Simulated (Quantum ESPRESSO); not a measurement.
# Collinear magnetic orders of SrMn2Ge2 with Quantum ESPRESSO, part 2 of 2

Aim: find out which collinear order of SrMn2Ge2 costs least.

Quantum ESPRESSO 7.5; PBE; plane waves with GBRV 1.5 PBE potentials, no spin-orbit coupling.

So far, absolute magnetization (μB): step 2 (run 1, typed as ferro ++) 5.44.

## Step 3: Start 2: antiferro +−

pw.in

```
&CONTROL
  calculation = 'scf'
  prefix = 'pwscf'
  outdir = './tmp'
  pseudo_dir = './pseudo'
  disk_io = 'nowf'
/
&SYSTEM
  ibrav = 0
  nat = 5
  ntyp = 4
  ecutwfc = 40
  ecutrho = 280
  nbnd = 44
  occupations = 'smearing'
  smearing = 'fd'
  degauss = 0.00734986
  nspin = 2
  starting_magnetization(1) = 0
  starting_magnetization(2) = 0.2333
  starting_magnetization(3) = -0.2333
  starting_magnetization(4) = 0
/
&ELECTRONS
  conv_thr = 1d-08
  electron_maxstep = 150
  mixing_beta = 0.3
/
ATOMIC_SPECIES
Sr     87.6200 sr_pbe_v1.uspp.F.UPF
Mn1    54.9380 mn_pbe_v1.5.uspp.F.UPF
Mn2    54.9380 mn_pbe_v1.5.uspp.F.UPF
Ge     72.6300 ge_pbe_v1.4.uspp.F.UPF
CELL_PARAMETERS angstrom
  -2.0408920000    2.0408920000    5.7645160000
   2.0408920000   -2.0408920000    5.7645160000
   2.0408920000    2.0408920000   -5.7645160000
ATOMIC_POSITIONS crystal
Sr      0.0000000000    0.0000000000    0.0000000000
Mn1     0.7500000000    0.2500000000    0.5000000000
Mn2     0.2500000000    0.7500000000    0.5000000000
Ge      0.6337630000    0.6337630000    0.0000000000
Ge      0.3662370000    0.3662370000    0.0000000000
K_POINTS automatic
10 10 10 0 0 0
```

Started as:

```console
$ OMP_NUM_THREADS=1 mpirun -n 4 pw.x -nk 4 -in pw.in > pw.out
```

Log:

```text
[banner, memory and clock lines left out]
Program PWSCF v.7.5 starts

     Message from routine setup:
     using ibrav=0 with symmetry is DISCOURAGED, use correct ibrav instead

     bravais-lattice index     =            0
     lattice parameter (alat)  =      12.1825  a.u.
     unit-cell volume          =     648.1261 (a.u.)^3
     number of atoms/cell      =            5
     number of atomic types    =            4
     number of electrons       =        68.00
     number of Kohn-Sham states=           44
     kinetic-energy cutoff     =      40.0000  Ry
     charge density cutoff     =     280.0000  Ry
     scf convergence threshold =      1.0E-08
     mixing beta               =       0.3000
     number of iterations used =            8  plain     mixing
     Exchange-correlation=  SLA  PW   PBX  PBC
                           (   1   4   3   4   0   0   0)

     celldm(1)=  12.182524  celldm(2)=   0.000000  celldm(3)=   0.000000
     celldm(4)=   0.000000  celldm(5)=   0.000000  celldm(6)=   0.000000

     crystal axes: (cart. coord. in units of alat)
               a(1) = (  -0.316579   0.316579   0.894179 )
               a(2) = (   0.316579  -0.316579   0.894179 )
               a(3) = (   0.316579   0.316579  -0.894179 )

     reciprocal axes: (cart. coord. in units 2 pi/alat)
               b(1) = ( -0.000000  1.579386  0.559172 )
               b(2) = (  1.579386 -0.000000  0.559172 )
               b(3) = (  1.579386  1.579386  0.000000 )

     PseudoPot. # 1 for Sr read from file:
     sr_pbe_v1.uspp.F.UPF
     Pseudo is Ultrasoft + core correction, Zval = 10.0

     PseudoPot. # 2 for Mn read from file:
     mn_pbe_v1.5.uspp.F.UPF
     Pseudo is Ultrasoft + core correction, Zval = 15.0

     PseudoPot. # 3 for Mn read from file:
     mn_pbe_v1.5.uspp.F.UPF
     Pseudo is Ultrasoft + core correction, Zval = 15.0

     PseudoPot. # 4 for Ge read from file:
     ge_pbe_v1.4.uspp.F.UPF
     Pseudo is Ultrasoft + core correction, Zval = 14.0

     atomic species   valence    mass     pseudopotential
     Sr               10.00    87.62000     Sr( 1.00)
     Mn1              15.00    54.93800     Mn( 1.00)
     Mn2              15.00    54.93800     Mn( 1.00)
     Ge               14.00    72.63000     Ge( 1.00)

     Starting magnetic structure
     atomic species   magnetization
     Sr              0.000
     Mn1             0.233
     Mn2            -0.233
     Ge              0.000

      8 Sym. Ops. (no inversion) found

   Cartesian axes

     site n.     atom                  positions (alat units)
         1        Sr     tau(   1) = (   0.0000000   0.0000000   0.0000000  )
         2        Mn1    tau(   2) = (   0.0000000   0.3165786   0.4470895  )
         3        Mn2    tau(   3) = (   0.3165786   0.0000000   0.4470895  )
         4        Ge     tau(   4) = (  -0.0000000  -0.0000000   1.1333950  )
         5        Ge     tau(   5) = (  -0.0000000  -0.0000000   0.6549628  )

     number of k points=   102  Fermi-Dirac smearing, width (Ry)=  0.0073

     Number of k-points >= 100: set verbosity='high' to print them.

     Dense  grid:    51243 G-vectors     FFT dimensions: (  72,  72,  72)

     Smooth grid:    22159 G-vectors     FFT dimensions: (  50,  50,  50)

     Check: negative core charge=   -0.000027
     Generating pointlists ...
     new r_m :   0.2094 (alat units)  2.5509 (a.u.) for type    1
     new r_m :   0.1562 (alat units)  1.9032 (a.u.) for type    2
     new r_m :   0.1562 (alat units)  1.9032 (a.u.) for type    3
     new r_m :   0.1562 (alat units)  1.9032 (a.u.) for type    4

     Initial potential from superposition of free atoms

     starting charge      66.9644, renormalised to      68.0000

     negative rho (up, down):  3.226E-02 3.226E-02
     Starting wfcs are   57 randomized atomic wfcs

     Self-consistent Calculation

     iteration #  1     ecut=    40.00 Ry     beta= 0.30
     Davidson diagonalization with overlap
     ethr =  1.00E-02,  avg # of iterations =  2.2

     negative rho (up, down):  3.220E-02 3.220E-02

     total energy              =    -919.91245605 Ry
     estimated scf accuracy    <       0.77629487 Ry

     total magnetization       =     0.00 Bohr mag/cell
     absolute magnetization    =     6.15 Bohr mag/cell

     iteration #  2     ecut=    40.00 Ry     beta= 0.30
     Davidson diagonalization with overlap
     ethr =  1.14E-03,  avg # of iterations =  2.0

     negative rho (up, down):  3.227E-02 3.227E-02

     total energy              =    -919.92396970 Ry
     estimated scf accuracy    <       0.21794701 Ry

     total magnetization       =     0.00 Bohr mag/cell
     absolute magnetization    =     6.25 Bohr mag/cell

     [... further iterations left out ...]

     iteration # 13     ecut=    40.00 Ry     beta= 0.30
     Davidson diagonalization with overlap
     ethr =  2.92E-10,  avg # of iterations =  2.0

     negative rho (up, down):  3.297E-02 3.297E-02

     total energy              =    -919.97559972 Ry
     estimated scf accuracy    <       0.00000002 Ry

     total magnetization       =     0.00 Bohr mag/cell
     absolute magnetization    =     6.49 Bohr mag/cell

     iteration # 14     ecut=    40.00 Ry     beta= 0.30
     Davidson diagonalization with overlap
     ethr =  3.22E-11,  avg # of iterations =  3.5

     negative rho (up, down):  3.297E-02 3.297E-02

     Magnetic moment per site  (integrated on atomic sphere of radius R)
     atom   1 (R=0.209)  charge=  8.3018  magn= -0.0000
     atom   2 (R=0.156)  charge= 13.1424  magn=  2.7955
     atom   3 (R=0.156)  charge= 13.1425  magn= -2.7955
     atom   4 (R=0.156)  charge= 11.8704  magn= -0.0000
     atom   5 (R=0.156)  charge= 11.8704  magn= -0.0000

     End of self-consistent calculation

     Number of k-points >= 100: set verbosity='high' to print the bands.

     the Fermi energy is    11.6388 ev

!    total energy              =    -919.97559975 Ry
     estimated scf accuracy    <          3.7E-09 Ry
     smearing contrib. (-TS)   =      -0.00771385 Ry
     internal energy E=F+TS    =    -919.96788589 Ry

     The total energy is F=E-TS. E is the sum of the following terms:
     one-electron contribution =    -576.68640724 Ry
     hartree contribution      =     332.07812260 Ry
     xc contribution           =    -188.27013892 Ry
     ewald contribution        =    -487.08946234 Ry

     total magnetization       =     0.00 Bohr mag/cell
     absolute magnetization    =     6.49 Bohr mag/cell

     convergence has been achieved in  14 iterations
```

It took 3.5 min on 4 MPI ranks of Intel Xeon Platinum 8488C (Sapphire Rapids), shared host; peak memory 1.1 GiB; 14 min of CPU time.

Spin moment in the atom's sphere by atom:

```csv
atom,spin moment in the atom's sphere (μB)
Sr1,0.00
Mn2,2.80
Mn3,-2.80
Ge4,0.00
Ge5,0.00
```

Numbers from this step:

```yaml
smearing_term_ts: 0.1050 eV
magnetization: 0 μB
absolute_magnetization: 6.493 μB
final_state: antiferromagnetic
```

## Step 4: Start 3: no spin polarisation

pw.in

```
&CONTROL
  calculation = 'scf'
  prefix = 'pwscf'
  outdir = './tmp'
  pseudo_dir = './pseudo'
  disk_io = 'nowf'
/
&SYSTEM
  ibrav = 0
  nat = 5
  ntyp = 3
  ecutwfc = 40
  ecutrho = 280
  nbnd = 44
  occupations = 'smearing'
  smearing = 'fd'
  degauss = 0.00734986
/
&ELECTRONS
  conv_thr = 1d-08
  electron_maxstep = 150
  mixing_beta = 0.3
/
ATOMIC_SPECIES
Sr     87.6200 sr_pbe_v1.uspp.F.UPF
Mn     54.9380 mn_pbe_v1.5.uspp.F.UPF
Ge     72.6300 ge_pbe_v1.4.uspp.F.UPF
CELL_PARAMETERS angstrom
  -2.0408920000    2.0408920000    5.7645160000
   2.0408920000   -2.0408920000    5.7645160000
   2.0408920000    2.0408920000   -5.7645160000
ATOMIC_POSITIONS crystal
Sr      0.0000000000    0.0000000000    0.0000000000
Mn      0.7500000000    0.2500000000    0.5000000000
Mn      0.2500000000    0.7500000000    0.5000000000
Ge      0.6337630000    0.6337630000    0.0000000000
Ge      0.3662370000    0.3662370000    0.0000000000
K_POINTS automatic
10 10 10 0 0 0
```

Log:

```text
     [... lines left out ...]
Program PWSCF v.7.5 starts
     [... lines left out ...]
     number of atoms/cell      =            5
     [... lines left out ...]
     number of electrons       =        68.00
     number of Kohn-Sham states=           44
     kinetic-energy cutoff     =      40.0000  Ry
     charge density cutoff     =     280.0000  Ry
     scf convergence threshold =      1.0E-08
     [... lines left out ...]
     16 Sym. Ops., with inversion, found
     [... lines left out ...]
     number of k points=   102  Fermi-Dirac smearing, width (Ry)=  0.0073
     [... lines left out ...]
     iteration # 11     ecut=    40.00 Ry     beta= 0.30
     [... lines left out ...]
     the Fermi energy is    11.3577 ev
!    total energy              =    -919.90419849 Ry
     estimated scf accuracy    <          5.7E-09 Ry
     smearing contrib. (-TS)   =      -0.02087998 Ry
     [... lines left out ...]
     convergence has been achieved in  11 iterations
```

Elapsed: 86 s, on 4 MPI ranks; peak memory 0.76 GiB.

Read from the output:

```yaml
smearing_term_ts: 0.2841 eV
final_state: non-magnetic (no spin polarisation)
```

## Step 5: The states side by side

An order is kept where moments of 0.15 μB or more survive with the typed signs; meshes match where a doubled cell samples the same k points as the first cell.

Orders:

```csv
start,final state,typed order kept,energy over the lowest (meV a seeded atom),largest site moment (μB),net moment (μB a cell of the first run),mesh matched,CPU time (s)
ferro ++,ferromagnetic,yes,19.06,2.32,4.467,yes,868.2
antiferro +-,antiferromagnetic,yes,0,2.796,0,yes,838.4
no spin polarisation,non-magnetic,-,485.7,0,0,yes,344.8
```

## Step 6: What came out

```
lowest state found      : antiferromagnetic (from antiferro +-)
largest site moment     : 2.80 μB
next state with moments : ferromagnetic, 19.1 meV a seeded atom higher
state without moments   : 486 meV a seeded atom higher
```

What this shows: Only these 3 starts were compared; other wavevectors, canted and longer-period orders were not. Energies are free energies at an electronic temperature of 1160 K, which lowers moments and differences where the moments are itinerant.

[Logs and program files are shortened in this print: banners, set-up blocks, solver, clock and traceback lines can be left out without a mark of their own.]

[Logs are printed without paths, hosts, clocks, repeated set-up lines and the standing remarks that a program may print on its own settings, such as how far it seeks lower states.]

[Hosts, paths, dates, database ids (printed as entryN), source tags and the programs' standing remarks are cut or masked in the printed files.]

[Where a cell is said to come from a database of computed structures, the database is the Materials Project.]
